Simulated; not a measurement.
## Habitual settings against a tight run: BiPd (P1, 4 atoms in the cell)

Self-consistent single point.

```
CELL_PARAMETERS angstrom
      4.28082     0.00000     0.00000
     -2.14041     3.70730     0.00000
      0.00000     0.00000     5.69780
ATOMIC_POSITIONS crystal
  Bi 0.35085 0.66802 0.25096
  Bi 0.65050 0.32403 0.74453
  Pd 0.00023 0.00093 0.49350
  Pd 0.99841 0.00701 0.01101
```

Method: LDA (PW92), harder PAW files (source: dft) made with PBE (plane waves).

Base settings: basis.ecutwfc = 44.1 Ry; kpoints.mp_grid.grid = 8 8 5; hamiltonian.xc = lda; hamiltonian.pseudopotentials = {kind: paw, source: dft}; scf.occupations.method = cold; scf.occupations.width = 0.02 Ry.

Tight run (finer mesh or higher cutoff; not a proven limit): basis.ecutwfc: 44.1 Ry → 61.7 Ry; kpoints.mp_grid.grid: 8 8 5 → 11 11 7; scf.convergence.dr2_threshold: default (1e-07 eV) → 1e-09 eV. It gave Fermi level (on the code's own zero) 15.04 eV; pressure -4.47 GPa; largest force (vector length) 0.663 eV/Å.

Quick runs, as changes from the base:
- A: the base itself
- B: basis.ecutwfc: 44.1 Ry → 22 Ry; kpoints.mp_grid.grid: 8 8 5 → 2 2 2; kpoints.mp_grid.shift: default → 0.5 0.5 0.5
- C: basis.ecutwfc: 44.1 Ry → 26.5 Ry; kpoints.mp_grid.grid: 8 8 5 → 6 6 6; hamiltonian.xc: lda → pbesol; scf.occupations.width: 0.02 Ry → 0.0147 Ry [PBEsol]
- D: kpoints.mp_grid.grid: 8 8 5 → 4 4 4; kpoints.mp_grid.shift: default → 0.5 0.5 0.5; scf.convergence.dr2_threshold: default (1e-07 eV) → 0.001 eV
- E: basis.ecutwfc: 44.1 Ry → 30.9 Ry; kpoints.mp_grid.grid: 8 8 5 → 8 8 8; hamiltonian.xc: lda → pbesol [PBEsol]
- F: basis.ecutwfc: 44.1 Ry → 35.3 Ry; kpoints.mp_grid.grid: 8 8 5 → 2 2 2; hamiltonian.xc: lda → pbesol; scf.occupations.method: cold → gaussian; scf.occupations.width: 0.02 Ry → 0.01 Ry; kpoints.mp_grid.shift: default → 0.5 0.5 0.5 [PBEsol]

Energies are extrapolated to zero smearing width, which holds to low order in the width alone.

Dashes: time of B, C, D, F, under 30 s; energy of C, E, F, another energy zero.

† marks runs with another functional, U, potentials or spin treatment: their distance from the tight run is not a convergence error alone.

The count of work is k-points × plane waves × bands × iterations; it is no time. Core times come from one kind of shared machine and are given to one figure; runs under 30 s give none.

Pressures in the table are the program's without its Pulay estimate, at a fixed set of plane waves; the tight run's value above holds the estimate.

The starting cell comes from a database of computed structures (which also holds hypothetical and non-ambient phases and stackings), without a prior relaxation at this level. Its atoms were displaced at random from the sites of space group no. 194. Spin polarisation is off. In the base run, with a pressure of about -4 GPa the cell is away from its equilibrium volume at this level.

```tsv
run	energy less tight (meV/atom)	pressure less tight (GPa)	largest miss in a force vector (eV/Å)	count of work / tight	core time / tight (rough)
A	-0.2	0.05	0.013	0.21	0.2
B	5969.9	-213.09	0.137	0.0024	–
C†	–	-50.92	0.075	0.067	–
D	4.5	0.20	0.092	0.026	–
E†	–	-9.35	0.058	0.19	0.2
F†	–	2.91	0.051	0.0047	–
```

Among the runs at the tight run's level, the energy misses run from 0.2 to 5969.9 meV/atom.

Keys are those of the program.
